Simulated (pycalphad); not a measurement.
Computed with pycalphad from the COST 507 light-alloy database (1999), at 1 atm. These are 1990s assessments: newer ones move some temperatures and phases. Kinetics are ignored, which matters at the lower temperatures.

Molar enthalpy of Mo-17.92Ti (at.%) in equilibrium (SER reference):

| T (K) | H (kJ/mol) | phases |
|---|---|---|
| 3100 | 132.22 | LIQUID |
| 2950 | 125.73 | LIQUID |
| 2850 | 121.41 | LIQUID |
| 2800 | 119.26 | LIQUID |
| 2650 | 78.86 | BCC_A2 |
| 2600 | 76.54 | BCC_A2 |
| 2500 | 72.04 | BCC_A2 |
| 2350 | 65.61 | BCC_A2 |
| 2200 | 59.53 | BCC_A2 |
| 2050 | 53.77 | BCC_A2 |
| 1900 | 48.31 | BCC_A2 |
| 1750 | 43.11 | BCC_A2 |
| 1600 | 38.15 | BCC_A2 |
| 1450 | 33.38 | BCC_A2 |
| 1300 | 28.78 | BCC_A2 |
| 1150 | 24.33 | BCC_A2 |
| 1000 | 19.99 | BCC_A2 |
| 850 | 15.77 | BCC_A2 |
| 700 | 11.66 | BCC_A2 |
| 550 | 7.66 | BCC_A2 |

Cooling from 2800 K to 2650 K, across the freezing range, releases 40.4 kJ/mol, or 463 J/g. The slope is 43 J/(mol K) in the liquid and 46 J/(mol K) just below the solidus, where it includes any heat of precipitation. Liquidus 2763 K, solidus 2689 K. Changes were sought between steps of 50 K, so a narrower field can be missed.

BCC_A2 is bcc.
